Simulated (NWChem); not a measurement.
C3H5FSi; SMILES C#C[C@@H](F)[SiH3]

Results from NWChem. Medium grid unless said otherwise, to which SCAN and Minnesota functionals are sensitive. Coordinates come from a PBE0/def2-SVP optimisation.

Q: Order these by “orbital gap (eV)”, lowest first: B3LYP/def2-TZVP; M06-2X/def2-TZVP; LDA (Slater exchange, VWN5)/def2-TZVP; PW6B95/def2-TZVP.

A: LDA (Slater exchange, VWN5)/def2-TZVP (5.14), B3LYP/def2-TZVP (7.05), PW6B95/def2-TZVP (7.65), M06-2X/def2-TZVP (9.61)
